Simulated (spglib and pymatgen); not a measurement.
# Dy(GeRh)2 structure problem

Dy(GeRh)2: tetragonal, a = 4.1033 Å, b = 4.1033 Å, c = 10.2946 Å, α = 90.00°, β = 90.00°, γ = 90.00°.

**Question.** Give the spacings of the planes (1 -1 3) and (130) and the angle between them.

**Answer.** d(1 -1 3) = 2.216 Å, d(130) = 1.298 Å, angle between normals 110.0°; both lie in the zone [-9 3 4].

**Question.** Give the spacings of the planes (0 3 -1) and (2 2 -1) and the angle between them.

**Answer.** d(0 3 -1) = 1.356 Å, d(2 2 -1) = 1.437 Å, angle between normals 44.6°; both lie in the zone [-1 -2 -6].

**Question.** Compute d for (-1 3 1) and (1 -1 0) and their interplanar angle.

**Answer.** d(-1 3 1) = 1.287 Å, d(1 -1 0) = 2.901 Å, angle between normals 152.5°; both lie in the zone [1 1 -2].

Coordinates from mp-4337 of the Materials Project (computed, not measured). Worked out with spglib and pymatgen to 0.01 Å.
